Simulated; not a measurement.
**Residual resistivity of an alloy: W(100) with 4 layers of random W-Nb, 2x2**

How strongly does chemical disorder scatter in W(100) with 4 layers of random W-Nb, 2x2?

Main program and level: unnamed code; plane-wave DFT, PBE, PAW files; ballistic transport by layer matching (Landauer), zero bias; PAW set soft_1.

## Step 1: The starting structure

The cell holds 56 atoms: 44 W and 12 Nb. Cell: a = 6.330 Å, b = 6.330 Å, c = 22.154 Å, α = 90.0°, β = 90.0°, γ = 90.0°. It derives from W. Regions: lead, 40 atoms (40 W); scattering region, 16 atoms (12 Nb and 4 W). The structure is stacked along c, and the current runs across the ab planes.

## Step 2: With 4 alloy layers

In 4 layers a share of 0.75 of the sites is given to Nb at random. The layers about the cell's end stay perfect and serve as the lead. Energies from -0.05 to 0.05 eV in steps of 0.05 eV are too few for the program's thermal sum, so it prints no conductance; for a metal the transmission near the Fermi level serves, at a fraction of the cost.

Contents of input.yaml:

```yaml
crystal:
  lattice:
    - [6.3296, 0.0, 0.0]
    - [0.0, 6.3296, 0.0]
    - [0.0, 0.0, 22.1536]
  atoms:
    - { symbol: W, position: [0.0, 0.0, 0.0357142857] }
    - { symbol: W, position: [0.0, 0.5, 0.0357142857] }
    - { symbol: W, position: [0.5, 0.0, 0.0357142857] }
    - { symbol: W, position: [0.5, 0.5, 0.0357142857] }
    - { symbol: W, position: [0.25, 0.25, 0.1071428571] }
    - { symbol: W, position: [0.25, 0.75, 0.1071428571] }
    - { symbol: W, position: [0.75, 0.25, 0.1071428571] }
    - { symbol: W, position: [0.75, 0.75, 0.1071428571] }
    - { symbol: W, position: [0.0, 0.0, 0.1785714286] }
    - { symbol: W, position: [0.0, 0.5, 0.1785714286] }
    - { symbol: W, position: [0.5, 0.0, 0.1785714286] }
    - { symbol: W, position: [0.5, 0.5, 0.1785714286] }
    - { symbol: W, position: [0.25, 0.25, 0.25] }
    - { symbol: W, position: [0.25, 0.75, 0.25] }
    - { symbol: W, position: [0.75, 0.25, 0.25] }
    - { symbol: W, position: [0.75, 0.75, 0.25] }
    - { symbol: W, position: [0.0, 0.0, 0.3214285714] }
    - { symbol: W, position: [0.0, 0.5, 0.3214285714] }
    - { symbol: W, position: [0.5, 0.0, 0.3214285714] }
    - { symbol: W, position: [0.5, 0.5, 0.3214285714] }
    - { symbol: Nb, position: [0.25, 0.25, 0.3928571429] }
    - { symbol: W, position: [0.25, 0.75, 0.3928571429] }
    - { symbol: Nb, position: [0.75, 0.25, 0.3928571429] }
    - { symbol: Nb, position: [0.75, 0.75, 0.3928571429] }
    - { symbol: Nb, position: [0.0, 0.0, 0.4642857143] }
    - { symbol: W, position: [0.0, 0.5, 0.4642857143] }
    - { symbol: Nb, position: [0.5, 0.0, 0.4642857143] }
    - { symbol: Nb, position: [0.5, 0.5, 0.4642857143] }
    - { symbol: Nb, position: [0.25, 0.25, 0.5357142857] }
    - { symbol: Nb, position: [0.25, 0.75, 0.5357142857] }
    - { symbol: W, position: [0.75, 0.25, 0.5357142857] }
    - { symbol: Nb, position: [0.75, 0.75, 0.5357142857] }
    - { symbol: Nb, position: [0.0, 0.0, 0.6071428571] }
    - { symbol: Nb, position: [0.0, 0.5, 0.6071428571] }
    - { symbol: W, position: [0.5, 0.0, 0.6071428571] }
    - { symbol: Nb, position: [0.5, 0.5, 0.6071428571] }
    - { symbol: W, position: [0.25, 0.25, 0.6785714286] }
    - { symbol: W, position: [0.25, 0.75, 0.6785714286] }
    - { symbol: W, position: [0.75, 0.25, 0.6785714286] }
    - { symbol: W, position: [0.75, 0.75, 0.6785714286] }
    - { symbol: W, position: [0.0, 0.0, 0.75] }
    - { symbol: W, position: [0.0, 0.5, 0.75] }
    - { symbol: W, position: [0.5, 0.0, 0.75] }
    - { symbol: W, position: [0.5, 0.5, 0.75] }
    - { symbol: W, position: [0.25, 0.25, 0.8214285714] }
    - { symbol: W, position: [0.25, 0.75, 0.8214285714] }
    - { symbol: W, position: [0.75, 0.25, 0.8214285714] }
    - { symbol: W, position: [0.75, 0.75, 0.8214285714] }
    - { symbol: W, position: [0.0, 0.0, 0.8928571429] }
    - { symbol: W, position: [0.0, 0.5, 0.8928571429] }
    - { symbol: W, position: [0.5, 0.0, 0.8928571429] }
    - { symbol: W, position: [0.5, 0.5, 0.8928571429] }
    - { symbol: W, position: [0.25, 0.25, 0.9642857143] }
    - { symbol: W, position: [0.25, 0.75, 0.9642857143] }
    - { symbol: W, position: [0.75, 0.25, 0.9642857143] }
    - { symbol: W, position: [0.75, 0.75, 0.9642857143] }
kpoints:
  mp_grid: { grid: [4, 4, 1] }
hamiltonian:
  xc: pbe
  pseudopotentials: { kind: paw, paw: { folder: soft_1 } }
scf:
  occupations: { method: fermi_dirac, width: 0.1 }
output:
  transmission: { leads: [[0, 4]], kmesh: [8, 8], e_range: [-0.05, 0.05], de: 0.05 }
  write_potential: true
  write_density: true
  volumetric_format: npy
```

Started as:

```sh
dft run input.yaml --threads 4 --pin off --max-ram 15360MiB --backend cpu --events-out ev --progress --plain --runs-dir out
```

Numbers of over 12 decimals in the logs are rounded to 6 here.

What it wrote:

```text
Engine: dft, aarch64-unknown-linux-gnu
Pseudopotentials: kind: paw
Pseudopotential: W, paw, valence charge 14, recommended cutoff 420 eV (normal), soft_1/W.paw
Pseudopotential: Nb, paw, valence charge 13, recommended cutoff 420 eV (normal), soft_1/Nb.paw
Functional definition: PBE
  parameter kappa = 0.804
  parameter beta = 0.066725
  exchange = pbe_x(kappa = kappa, mu = beta*pi^2/3)
  correlation = pbe_c(beta = beta)
Crystal: 56 atoms, lattice volume = 887.558 Å³
Basis set: ecut = 420 eV, 17351 PW (Γ)
Bands: 464, of which v1, the nominal top of the filled ones, is band 386 counted from 1 (385 counted from 0)
Symmetry: 4 space group operations
Space group: C2/m (ITA 12), of the structure as read, at distance tolerance 9.6e-5 Å
k-points: 7 of 16
Non-local potential: W, projectors of the file, l = 0: 3, l = 1: 2, l = 2: 2, l = 3: 1
Non-local potential: Nb, projectors of the file, l = 0: 3, l = 1: 2, l = 2: 2, l = 3: 1
PAW form: soft (Blöchl's): semilocal exchange-correlation on the pseudo side does not see the compensation charge
PAW one-centre angular grid: W, 590 points (default); XC on 64 Gauss nodes
PAW one-centre angular grid: Nb, 590 points (default); XC on 64 Gauss nodes
Initial density: superposition of atomic densities (chi_scale 0.1, normalization cell, long waves of neutral atoms (reshape's long-wave potential 16.20 eV rms, cloud 3.26 Å wide))
Initial wavefunctions: pseudopotential atomic-orbital guess
Functional: x = pbe(κ = 0.804, μ = 0.219515), c = pbe(β = 0.066725)
SCF iter   1: F=—  HF=-511701.325692 eV  |F-HF|=—  |Δ(HF+E_count)|=         —  Δρ=1.33e-1  dr2=4.85e3  ethr=3.10e-3  ⟨swp⟩=5.7  Hψ=12130  notcnv=0  defer=43
preconditioner: auto → Kerker (q_TF=auto, 2.666 Å⁻¹)  [metal: Δε(μ)=0.017 eV  Ē_g=5.076 eV  σ=0.100 eV  W_gap=0.04  n_scr=286 (ndim 8)  ℏωp=22.4 eV  f_vac=0.000  D(μ)=56.59/eV (n_scr^D=594)]
SCF iter   2: F=—  HF=-511652.818324 eV  |F-HF|=—  |Δ(HF+E_count)|=    4.85e1  Δρ=8.17e-2  dr2=2.04e3  ethr=3.10e-3  ⟨swp⟩=3.0  Hψ=5165  notcnv=0  defer=66
SCF iter   3: F=—  HF=-511614.504924 eV  |F-HF|=—  |Δ(HF+E_count)|=    3.83e1  Δρ=2.72e-2  dr2=3.23e2  ethr=3.10e-3  ⟨swp⟩=4.3  Hψ=6909  notcnv=0  defer=61
SCF iter   4: F=—  HF=-511610.245779 eV  |F-HF|=—  |Δ(HF+E_count)|=    4.26e0  Δρ=1.70e-2  dr2=9.12e1  ethr=3.10e-3  ⟨swp⟩=3.0  Hψ=4044  notcnv=0  defer=37
SCF iter   5: F=—  HF=-511608.573937 eV  |F-HF|=—  |Δ(HF+E_count)|=    1.67e0  Δρ=2.71e-3  dr2=1.97e0  ethr=3.10e-3  ⟨swp⟩=3.6  Hψ=6525  notcnv=0  defer=26
SCF iter   6: F=—  HF=-511608.541581 eV  |F-HF|=—  |Δ(HF+E_count)|=   3.24e-2  Δρ=8.54e-4  dr2=2.43e-1  ethr=2.55e-4  ⟨swp⟩=1.6  Hψ=3332  notcnv=0  defer=18
SCF iter   7: F=—  HF=-511608.537101 eV  |F-HF|=—  |Δ(HF+E_count)|=   4.48e-3  Δρ=1.88e-4  dr2=2.99e-3  ethr=3.14e-5  ⟨swp⟩=1.0  Hψ=3306  notcnv=0  defer=18
SCF iter   8: F=—  HF=-511608.536891 eV  |F-HF|=—  |Δ(HF+E_count)|=   2.10e-4  Δρ=5.21e-5  dr2=1.54e-4  ethr=3.87e-7  ⟨swp⟩=2.0  Hψ=3898  notcnv=0  defer=18
SCF iter   9: F=—  HF=-511608.536890 eV  |F-HF|=—  |Δ(HF+E_count)|=   9.66e-7  Δρ=1.54e-5  dr2=2.53e-5  ethr=1.99e-8  ⟨swp⟩=2.0  Hψ=3824  notcnv=0  defer=18
SCF iter  10: F=—  HF=-511608.536367 eV  |F-HF|=—  |Δ(HF+E_count)|=   5.23e-4  Δρ=2.51e-6  dr2=4.11e-7  ethr=3.27e-9  ⟨swp⟩=1.4  Hψ=3245  notcnv=0  defer=18
SCF iter  11: F=-511608.536367 eV  HF=-511608.536367 eV  |F-HF|=3.81e-8  |Δ(HF+E_count)|=   4.01e-8  Δρ=6.64e-7  dr2=3.98e-8  ethr=1.30e-11  ⟨swp⟩=9.6  Hψ=9718  notcnv=0
SCF 1 converged in 11 iterations: F = -511608.536367 eV  dr2 = 3.98e-8
  greatest PAW one-centre occupation: 0.999 electrons in one spin orbital (limit 2), on the W atom at site 34 (counted from 0), in its partial waves of l = 0
transmission: 69 of 672 steps passed
transmission: 138 of 672 steps passed
[...]
transmission: 672 of 672 steps passed
SCF converged after 11 iterations
Free energy (F): -511608.536367 eV
Harris-Foulkes:  -511608.536367 eV  (|F-HF|=3.81e-8)
Internal energy: -511607.752304 eV  (E = F + TS)
E sigma→0 (E₀):  -511608.144335 eV
Entropy (-TS):   -0.784064 eV (-14.001 meV/atom)
Fermi energy:    21.950736 eV
--- Per-component energies (eV) ---
  E_band       = -4081.541874
  E_kinetic    = 23119.372984
  E_local      = -31325.244341  (includes V_loc(G=0)·N_el)
  E_nonlocal   = 21.478937
  E_hartree    = 12652.556928
  E_xc         = -13798.577150
  E_vxc        = -12628.428819  (∫ρ·V_xc dr)
  E_paw        = -414418.445057  (= ΣΔE_a)
  E_vpaw       = -8573.834166  (= ΣTr[D̂ρ^β])
  E_aug_tail   = 0.007032  (compensation charges beyond the density's cutoff)
  E_ewald      = -87858.901638
  E_smearing   = -0.784064  (= −TS)
  E_closure    = -0.000000  (closes the sum)
  Σ components = -511608.536367   (vs F -511608.536367, Δ=0.00e0)
--- Band table (eV; the first three rows and the last of 7) ---
  k-point 0: bands = [... 382 lower, 22.2105, 22.2205, 22.2784, 22.2885, 22.3555, 22.3578, 22.3580, 22.3740, ... 74 higher]
  k-point 1: bands = [... 382 lower, 21.9831, 22.0367, 22.0851, 22.0870, 22.1978, 22.2470, 22.2638, 22.2683, ... 74 higher]
  k-point 2: bands = [... 382 lower, 21.7578, 21.7637, 21.7677, 21.7829, 21.8339, 21.8773, 22.2281, 22.2441, ... 74 higher]
  k-point 6: bands = [... 382 lower, 20.7514, 20.8115, 20.8937, 20.9276, 20.9698, 20.9754, 21.7012, 21.7425, ... 74 higher]
--- Transmission ---
  basis      : 349 plane waves across, 32 finite elements along
  points     : 21, standing for a mesh of 8 x 8
  energies   : 3 from -0.050000 to 0.050000 eV about the Fermi level, 0.050000 eV apart; the leads are filled to 0.000000 eV, and channels, transmission and decay are at 0.000000 eV
  crystal 0  : W4, at the sites [0, 4], period 1.5824 Å, over 15.82 Å; its Hamiltonian steps by up to 16.3 meV
    offset         : up to 0.0000 Å between an atom of the period and one for which it stands
    channels       : 5.281250e0 a spin
    conductance    : none, the energies end too early or step too widely for 300 K: set another output.transmission.e_range or a lower de, or, where they end at an eighth of basis.ecutwfc, a higher one
    slowest decay  : 0.0370 /Å at (0.5000, 0.5000)
  junction   : crystal 0 to crystal 0, 0.70 to 21.27 Å
    transmission   : 3.103887e0 a spin
    conductance    : none, the energies end too early or step too widely for 300 K: set another output.transmission.e_range or a lower de, or, where they end at an eighth of basis.ecutwfc, a higher one
```

The job ended after 8.6 min (4 threads of Arm Neoverse V1, shared host; peak memory 7.8 GiB; 29 min of CPU time).

The column dr2 measures how far the density is from self-consistency, as an energy; F and HF (Harris–Foulkes) agree once it is small.

Numbers from this step:

```
free energy                                    : -511608.5364 eV
energy at zero smearing                        : -511608.1443 eV
Fermi energy                                   : 21.95 eV
cell area                                      : 40.06 Å²
transmission per spin nearest the Fermi level  : 3.104
open channels per spin nearest the Fermi level : 5.281
step of the lead's potential                   : 16.3 meV
```

Per spin. The transmission, zone mean by energy, zero at the Fermi level:

```tsv
energy (eV)	transmission, zone mean
-0.0500	3.05
0.0000	3.10
0.0500	3.07
```

Per spin. Open channels, zone mean, lead against energy, zero at the Fermi level:

```tsv
energy (eV)	open channels, zone mean, lead
-0.0500	4.78
0.0000	5.28
0.0500	5.78
```

Transmission over k1 and k2. At 0.0000 eV from the Fermi level.

Values, 8 rows by 8 columns:
```
0.43 1.00 1.76 2.42 3.51 2.37 1.74 1.00
1.99 1.76 1.21 3.30 5.50 3.29 1.22 1.74
2.25 2.42 3.30 7.34 8.01 7.54 3.29 2.37
2.87 3.51 5.50 8.01 8.00 8.01 5.50 3.51
2.25 2.37 3.29 7.54 8.01 7.34 3.30 2.42
1.99 1.74 1.22 3.29 5.50 3.30 1.21 1.76
0.43 1.00 1.74 2.37 3.51 2.42 1.76 1.00
0.00 0.43 1.99 2.25 2.87 2.25 1.99 0.43
```
Columns: k1 (b1) from -0.5 to 0.375; rows upwards: k2 (b2) from -0.5 to 0.375.

Open channels over k1 and k2. At 0.0000 eV from the Fermi level.

Values, 8 rows by 8 columns:
```
 2.0  1.0  3.0  4.0  5.0  4.0  3.0  1.0
 2.0  3.0  2.0  7.0  8.0  7.0  2.0  3.0
 4.0  4.0  7.0 13.0 14.0 13.0  7.0  4.0
 4.0  5.0  8.0 14.0 14.0 14.0  8.0  5.0
 4.0  4.0  7.0 13.0 14.0 13.0  7.0  4.0
 2.0  3.0  2.0  7.0  8.0  7.0  2.0  3.0
 2.0  1.0  3.0  4.0  5.0  4.0  3.0  1.0
 0.0  2.0  2.0  4.0  4.0  4.0  2.0  2.0
```
Columns: k1 (b1) from -0.5 to 0.375; rows upwards: k2 (b2) from -0.5 to 0.375.

Over the solved energies the transmission per spin lies between 3.05 and 3.10, out of 5.28 channels of the lead on average (up to 5.78).

## Step 3: With 8 alloy layers

In 8 layers a share of 0.75 of the sites is given to Nb at random. A fresh draw is used; the growth of the resistance with length is what counts.

System of this step: W(100) with 8 layers of random W-Nb, 2x2. The cell holds 72 atoms: 48 W and 24 Nb. Its edges and angles: a = 6.330 Å, b = 6.330 Å, c = 28.483 Å, α = 90.0°, β = 90.0°, γ = 90.0°. It derives from W. Regions: lead, 40 atoms (40 W); scattering region, 32 atoms (8 W and 24 Nb). The structure is stacked along c, and the current runs across the ab planes.

Contents of input.yaml:

```yaml
crystal:
  lattice:
    - [6.3296, 0.0, 0.0]
    - [0.0, 6.3296, 0.0]
    - [0.0, 0.0, 28.4832]
  atoms:
    - { symbol: W, position: [0.0, 0.0, 0.0277777778] }
    - { symbol: W, position: [0.0, 0.5, 0.0277777778] }
    - { symbol: W, position: [0.5, 0.0, 0.0277777778] }
    - { symbol: W, position: [0.5, 0.5, 0.0277777778] }
    - { symbol: W, position: [0.25, 0.25, 0.0833333333] }
    - { symbol: W, position: [0.25, 0.75, 0.0833333333] }
    - { symbol: W, position: [0.75, 0.25, 0.0833333333] }
    - { symbol: W, position: [0.75, 0.75, 0.0833333333] }
    - { symbol: W, position: [0.0, 0.0, 0.1388888889] }
    - { symbol: W, position: [0.0, 0.5, 0.1388888889] }
    - { symbol: W, position: [0.5, 0.0, 0.1388888889] }
    - { symbol: W, position: [0.5, 0.5, 0.1388888889] }
    - { symbol: W, position: [0.25, 0.25, 0.1944444444] }
    - { symbol: W, position: [0.25, 0.75, 0.1944444444] }
    - { symbol: W, position: [0.75, 0.25, 0.1944444444] }
    - { symbol: W, position: [0.75, 0.75, 0.1944444444] }
    - { symbol: W, position: [0.0, 0.0, 0.25] }
    - { symbol: W, position: [0.0, 0.5, 0.25] }
    - { symbol: W, position: [0.5, 0.0, 0.25] }
    - { symbol: W, position: [0.5, 0.5, 0.25] }
    - { symbol: W, position: [0.25, 0.25, 0.3055555556] }
    - { symbol: Nb, position: [0.25, 0.75, 0.3055555556] }
    - { symbol: Nb, position: [0.75, 0.25, 0.3055555556] }
    - { symbol: Nb, position: [0.75, 0.75, 0.3055555556] }
    - { symbol: Nb, position: [0.0, 0.0, 0.3611111111] }
    - { symbol: Nb, position: [0.0, 0.5, 0.3611111111] }
    - { symbol: Nb, position: [0.5, 0.0, 0.3611111111] }
    - { symbol: W, position: [0.5, 0.5, 0.3611111111] }
    - { symbol: Nb, position: [0.25, 0.25, 0.4166666667] }
    - { symbol: Nb, position: [0.25, 0.75, 0.4166666667] }
    - { symbol: Nb, position: [0.75, 0.25, 0.4166666667] }
    - { symbol: W, position: [0.75, 0.75, 0.4166666667] }
    - { symbol: Nb, position: [0.0, 0.0, 0.4722222222] }
    - { symbol: Nb, position: [0.0, 0.5, 0.4722222222] }
    - { symbol: W, position: [0.5, 0.0, 0.4722222222] }
    - { symbol: Nb, position: [0.5, 0.5, 0.4722222222] }
    - { symbol: Nb, position: [0.25, 0.25, 0.5277777778] }
    - { symbol: Nb, position: [0.25, 0.75, 0.5277777778] }
    - { symbol: Nb, position: [0.75, 0.25, 0.5277777778] }
    - { symbol: Nb, position: [0.75, 0.75, 0.5277777778] }
    - { symbol: W, position: [0.0, 0.0, 0.5833333333] }
    - { symbol: Nb, position: [0.0, 0.5, 0.5833333333] }
    - { symbol: W, position: [0.5, 0.0, 0.5833333333] }
    - { symbol: Nb, position: [0.5, 0.5, 0.5833333333] }
    - { symbol: Nb, position: [0.25, 0.25, 0.6388888889] }
    - { symbol: Nb, position: [0.25, 0.75, 0.6388888889] }
    - { symbol: Nb, position: [0.75, 0.25, 0.6388888889] }
    - { symbol: Nb, position: [0.75, 0.75, 0.6388888889] }
    - { symbol: Nb, position: [0.0, 0.0, 0.6944444444] }
    - { symbol: Nb, position: [0.0, 0.5, 0.6944444444] }
    - { symbol: W, position: [0.5, 0.0, 0.6944444444] }
    - { symbol: W, position: [0.5, 0.5, 0.6944444444] }
    - { symbol: W, position: [0.25, 0.25, 0.75] }
    - { symbol: W, position: [0.25, 0.75, 0.75] }
    - { symbol: W, position: [0.75, 0.25, 0.75] }
    - { symbol: W, position: [0.75, 0.75, 0.75] }
    - { symbol: W, position: [0.0, 0.0, 0.8055555556] }
    - { symbol: W, position: [0.0, 0.5, 0.8055555556] }
    - { symbol: W, position: [0.5, 0.0, 0.8055555556] }
    - { symbol: W, position: [0.5, 0.5, 0.8055555556] }
    - { symbol: W, position: [0.25, 0.25, 0.8611111111] }
    - { symbol: W, position: [0.25, 0.75, 0.8611111111] }
    - { symbol: W, position: [0.75, 0.25, 0.8611111111] }
    - { symbol: W, position: [0.75, 0.75, 0.8611111111] }
    - { symbol: W, position: [0.0, 0.0, 0.9166666667] }
    - { symbol: W, position: [0.0, 0.5, 0.9166666667] }
    - { symbol: W, position: [0.5, 0.0, 0.9166666667] }
    - { symbol: W, position: [0.5, 0.5, 0.9166666667] }
    - { symbol: W, position: [0.25, 0.25, 0.9722222222] }
    - { symbol: W, position: [0.25, 0.75, 0.9722222222] }
    - { symbol: W, position: [0.75, 0.25, 0.9722222222] }
    - { symbol: W, position: [0.75, 0.75, 0.9722222222] }
kpoints:
  mp_grid: { grid: [4, 4, 1] }
hamiltonian:
  xc: pbe
  pseudopotentials: { kind: paw, paw: { folder: soft_1 } }
scf:
  occupations: { method: fermi_dirac, width: 0.1 }
output:
  transmission: { leads: [[0, 4]], kmesh: [8, 8], e_range: [-0.05, 0.05], de: 0.05 }
  write_potential: true
  write_density: true
  volumetric_format: npy
```

What it wrote:

```text
[...]
Crystal: 72 atoms, lattice volume = 1141.146 Å³
Basis set: ecut = 420 eV, 22299 PW (Γ)
Bands: 591, of which v1, the nominal top of the filled ones, is band 492 counted from 1 (491 counted from 0)
Symmetry: 1 space group operations
[...]
k-points: 10 of 16 (time reversal used)
[...]
SCF iter   1: F=—  HF=-607875.257177 eV  |F-HF|=—  |Δ(HF+E_count)|=         —  Δρ=1.15e-1  dr2=6.34e3  ethr=3.10e-3  ⟨swp⟩=4.9  Hψ=21841  notcnv=0  defer=43
[...]
SCF iter  11: F=-607778.460489 eV  HF=-607778.460489 eV  |F-HF|=5.19e-8  |Δ(HF+E_count)|=   3.66e-8  Δρ=5.12e-7  dr2=5.38e-8  ethr=1.02e-11  ⟨swp⟩=9.3  Hψ=20334  notcnv=0
SCF 1 converged in 11 iterations: F = -607778.460489 eV  dr2 = 5.38e-8
[...]
transmission: 156 of 1496 steps passed
transmission: 306 of 1496 steps passed
[...]
transmission: 1496 of 1496 steps passed
SCF converged after 11 iterations
Free energy (F): -607778.460489 eV
[...]
Internal energy: -607777.224074 eV  (E = F + TS)
E sigma→0 (E₀):  -607777.842281 eV
Entropy (-TS):   -1.236414 eV (-17.172 meV/atom)
Fermi energy:    21.731154 eV
[...]
--- Band table (eV; the first three rows and the last of 10) ---
  k-point 0: bands = [... 488 lower, 21.8251, 21.8454, 21.9989, 22.0279, 22.0660, 22.0692, 22.0722, 22.0753, ... 95 higher]
  k-point 1: bands = [... 488 lower, 21.8478, 21.8501, 21.8662, 21.9995, 22.0059, 22.0353, 22.0447, 22.0663, ... 95 higher]
  k-point 2: bands = [... 488 lower, 21.5540, 21.6017, 21.6270, 21.6283, 21.9398, 21.9537, 21.9683, 21.9822, ... 95 higher]
  k-point 9: bands = [... 488 lower, 20.6939, 20.7575, 20.8401, 20.8579, 20.8960, 20.9138, 20.9513, 21.0042, ... 95 higher]
--- Transmission ---
  basis      : 349 plane waves across, 44 finite elements along
  points     : 34, standing for a mesh of 8 x 8
[...]
channels       : 5.656250e0 a spin
[...]
slowest decay  : 0.0324 /Å at (0.5000, 0.5000)
  junction   : crystal 0 to crystal 0, 0.70 to 27.60 Å
    transmission   : 2.416937e0 a spin
[...]
```

Run time: 24 min. Hardware: 4 threads; peak memory 8.1 GiB; 84 min of CPU time.

This step gave:

| Quantity | Value |
| --- | --- |
| free energy | -607778.4605 eV |
| energy at zero smearing | -607777.8423 eV |
| Fermi energy | 21.73 eV |
| transmission per spin nearest the Fermi level | 2.417 |
| open channels per spin nearest the Fermi level | 5.656 |
| step of the lead's potential | 10.6 meV |

Per spin. Table of transmission, zone mean by energy, zero at the Fermi level:

```tsv
energy (eV)	transmission, zone mean
-0.0500	2.58
0.0000	2.42
0.0500	2.30
```

Over the solved energies the transmission per spin lies between 2.30 and 2.58, out of 5.45 channels of the lead on average (up to 5.66).

(Part 1 of 2 ends here.)

[Logs are printed without paths, hosts, clocks, repeated set-up lines and the standing remarks that a program may print on its own settings, such as how far it seeks lower states.]

[Hosts, paths, dates, database ids (printed as entryN), source tags and the programs' standing remarks are cut or masked in the printed files.]
